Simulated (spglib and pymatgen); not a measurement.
# LiYbBi: one structure

Space group Pnma (No. 62); a = 7.775 Å, b = 4.765 Å, c = 8.462 Å, α = β = γ = 90.00°

| atom | site | symmetry | x | y | z |
|---|---|---|---|---|---|
| Li | 4c | .m. | 0.1583 | 0.2500 | 0.0725 |
| Yb | 4c | .m. | 0.0095 | 0.2500 | 0.7042 |
| Bi | 4c | .m. | 0.2694 | 0.2500 | 0.4003 |

Q: List the strongest reflections for Cu Kα radiation (λ = 1.54184 Å).

A: Simulated powder pattern, Cu Kα, λ = 1.54184 Å (kinematic, ideal powder, no thermal factors, no anomalous dispersion; the 30 strongest lines at most, above 1 %, up to 2θ = 90°):

```tsv
2θ (°)	I/Imax (%)	hkl
23.94	42	(102)
24.30	64	(111)
30.50	20	(112)
31.25	28	(202)
31.53	100	(211)
33.80	8.1	(103)
36.25	5.5	(301)
37.04	40	(013)
37.76	29	(020)
40.83	13	(302)
41.05	13	(311)
45.21	16	(122)
46.73	13	(400)
48.52	7.7	(114)
49.02	10	(204)
49.79	16	(222)
56.82	9.8	(322)
59.14	8.0	(115)
59.66	8.8	(314)
60.49	5.5	(131)
61.08	15	(413)
61.58	12	(420)
63.49	9.4	(224)
64.30	14	(231)
67.07	6.2	(512)
67.70	7.2	(033)
69.15	5.3	(125)
69.16	6.9	(315)
77.11	6.0	(611)
86.28	6.2	(433)
```

Coordinates from mp-1095265 of the Materials Project (computed, not measured). By spglib and pymatgen, symprec 0.01 Å.
